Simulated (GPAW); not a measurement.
GPAW run on ZrO₂ (P4_2/nmc, 6 atoms in the cell): self-consistent single point.

Computed with PBEsol, GPAW PAW datasets PBEsol (made by gpaw-setup) (plane waves; GPAW 25.7.0).

```
CELL_PARAMETERS angstrom
      3.56345     0.00000     0.00000
      0.00000     3.56345     0.00000
      0.00000     0.00000     5.17186
ATOMIC_POSITIONS crystal
  Zr 0.00000 0.00000 0.00000
  Zr 0.50000 0.50000 0.50000
  O  0.00000 0.50000 0.30177
  O  0.00000 0.50000 0.80177
  O  0.50000 0.00000 0.19823
  O  0.50000 0.00000 0.69823
```

Reference input (self-consistent single point, DFT PBE, plane waves, GPAW PAW datasets PBE (gpaw-data 1.0.1)): mode = pw; ecut = 900 eV; xc = PBE; kpts = 9 9 7; mesh shift (steps) = 0 0 0; occupations.name = fixed-uniform; nbands = -6; convergence.forces = 0.001 eV/Å; convergence.bands = -4; symmetry.symmorphic = false; symmetry.tolerance = 0.0005; maxiter = 150. This run's input differs from it in these lines:

```diff
@@ -17,3 +17,3 @@
 calc = GPAW(mode={'name': 'pw', 'ecut': 900},
-            xc='PBE',
+            xc='PBEsol',
             kpts=(9, 9, 7),
```

Its files differ too (potentials: GPAW PAW datasets PBEsol (made by gpaw-setup)).

The program printed (abridged):

```
     iter     time        total  log10-change:
                         energy   eigst   dens  force
iter:   1 --:--:--   -66.044281   +0.57
iter:   2 --:--:--   -64.052131   -0.43  -0.90
iter:   3 --:--:--   -58.644170   +0.28  -0.95
iter:   4 --:--:--   -58.922216   -1.00  -1.34
iter:   5 --:--:--   -59.930097   -0.93  -1.36
iter:   6 --:--:--   -58.884968   -0.26  -1.36
iter:   7 --:--:--   -58.928298   -1.22  -2.04
iter:   8 --:--:--   -58.929599   -2.00  -1.94
iter:   9 --:--:--   -58.934798c  -2.64  -1.91
iter:  10 --:--:--   -58.859555   -2.38  -1.89
iter:  11 --:--:--   -58.818491   -2.08  -2.01
   [... lines left out ...]
iter:  20 --:--:--   -58.804406c  -4.86  -3.19
iter:  21 --:--:--   -58.804392c  -4.65  -3.63
iter:  22 --:--:--   -58.804408c  -5.21  -3.77
iter:  23 --:--:--   -58.804385c  -4.95  -3.67
iter:  24 --:--:--   -58.804382c  -6.21  -4.12c
iter:  25 --:--:--   -58.804382c  -7.05  -4.65c
iter:  26 --:--:--   -58.804383c  -6.60  -4.69c
iter:  27 --:--:--   -58.804385c  -5.80  -4.58c
iter:  28 --:--:--   -58.804383c  -7.21  -4.11c
iter:  29 --:--:--   -58.804384c  -5.73  -4.29c
iter:  30 --:--:--   -58.804382c  -6.62  -4.37c
iter:  31 --:--:--   -58.804382c  -7.97c -5.03c
iter:  32 --:--:--   -58.804382c  -8.02c -5.08c -3.19c
Converged after 32 iterations.

Dipole moment: (0.000000, 0.000000, -0.000000) |e|*Ang

Energy contributions relative to reference atoms: (reference = -203811.569507)

Kinetic:        +52.958377
Potential:      -60.675484
External:        +0.000000
XC:             -52.329673
Entropy (-ST):   +0.000000
Local:           +1.242398
SIC:             +0.000000
--------------------------
Free energy:    -58.804382
Extrapolated:   -58.804382

Showing only first 2 kpts
 Kpt  Band  Eigenvalues  Occupancy
  0    22      7.30686    2.00000
  0    23      7.30686    2.00000
  0    24     11.50593    0.00000
  0    25     12.03325    0.00000

  1    22      7.32351    2.00000
  1    23      7.32351    2.00000
  1    24     11.55976    0.00000
  1    25     12.12232    0.00000

Fermi level: 9.47187

Gap: 4.068 eV
Transition (v -> c):
   [... lines left out ...]
Direct gap: 4.199 eV
   [... lines left out ...]
  0 Zr    0.00000    0.00000    0.00000
  1 Zr    0.00000    0.00000    0.00000
  2 O     0.00000    0.00000   -0.08139
  3 O     0.00000    0.00000   -0.08139
  4 O     0.00000    0.00000    0.08139
  5 O     0.00000    0.00000    0.08139

Stress tensor:
    -0.015642     0.000000     0.000000
     0.000000    -0.015642     0.000000
     0.000000     0.000000    -0.008750
Stress (GPa, Voigt): [-2.5061 -2.5061 -1.4019  0.      0.      0.    ]
```

The run converged in 32 iterations. GPAW prints stress with tension positive. Against the reference run the largest force goes from 0.105 to 0.081 eV/Å and the gap on the mesh goes from 4.144 to 4.068 eV.

At such cutoffs GPAW's stress carries a finite-basis (Pulay) error, which enters relaxed cells too; its log prints stress with tension positive.

The starting cell comes from a database of computed structures (which also holds hypothetical and non-ambient phases and stackings), without a prior relaxation at this level. Its lattice was rescaled by a random factor within 2.5 % of one.

Cost on one core of a shared machine: roughly 4 min.
